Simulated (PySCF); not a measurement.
Gas-phase reaction: HPO2 ⇌ PO2 + H

Energies from PySCF, thermal terms from the rigid-rotor harmonic-oscillator model, ideal gas at 1 bar. † marks an energy on the PBE0/def2-TZVP geometry and frequencies; other levels use their own. 6-31G* has spherical d functions here. Open shells (unrestricted): PO2 (multiplicity 2), H (multiplicity 2); the rest are closed-shell singlets. HPO2: computed as isolated molecules; such fragments, hydroxides, amides, oligomers or adducts are transient or little studied in the gas. The harmonic model lacks anharmonicity and excited electronic states, which grow with temperature; levels with a mode under 35 cm⁻¹ are left out. Internal rotation in HPO2 is treated as a harmonic vibration of one conformer, which makes the entropy rough.

ΔH° and ΔS° at 298 K: HF/6-31G* 334 kJ, 108 J/K; HF/def2-TZVP† 334 kJ, 108 J/K; M06-2X/def2-TZVP† 398 kJ, 108 J/K.

With the heat capacities included, give log10 K (1 bar) at 500, 600, 1000, 1800, 2500 K from HF/6-31G*, HF/def2-TZVP†, M06-2X/def2-TZVP†.


```
T (K)  HF/6-31G*  HF/def2-TZVP†  M06-2X/def2-TZVP†
-----  ---------  -------------  -----------------
500        -29.2          -29.2              -35.9
600        -23.4          -23.3              -28.9
1000       -11.6          -11.6              -14.9
1800        -3.7           -3.7               -5.6
2500        -0.9           -0.9               -2.3
```
